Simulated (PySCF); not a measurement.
Gas-phase reaction: BHCl2 + HCl → BCl3 + 2 H

Computed with PySCF and rigid-rotor harmonic-oscillator thermochemistry at 1 bar. † marks an energy on the PBE0/def2-TZVP geometry and frequencies; other levels use their own. CCSD(T) freezes the core. 6-31G* has spherical d functions here. Open shells (unrestricted): H (multiplicity 2); the rest are closed-shell singlets. B3LYP is the form with VWN-RPA correlation. CCSD(T) isn't extrapolated to the basis-set limit.

```
level               ΔH°(298 K), kJ
------------------  --------------
B3LYP/def2-TZVP†               381
CCSD(T)/def2-SVP†              344
HF/6-31G*                      ___
M06-2X/def2-TZVP†              362
PBE/def2-TZVP†                 348
PBE0/def2-QZVP†                ___
r2SCAN/def2-TZVP†              ___
LDA/def2-TZVP†                 ___
ωB97M-V/def2-TZVP†             365
```

Problem. Some entries are withheld; supply them.

Solution. 
- HF/6-31G*, ΔH°(298 K), kJ: 271
- PBE0/def2-QZVP†, ΔH°(298 K), kJ: 356
- r2SCAN/def2-TZVP†, ΔH°(298 K), kJ: 356
- LDA/def2-TZVP†, ΔH°(298 K), kJ: 376
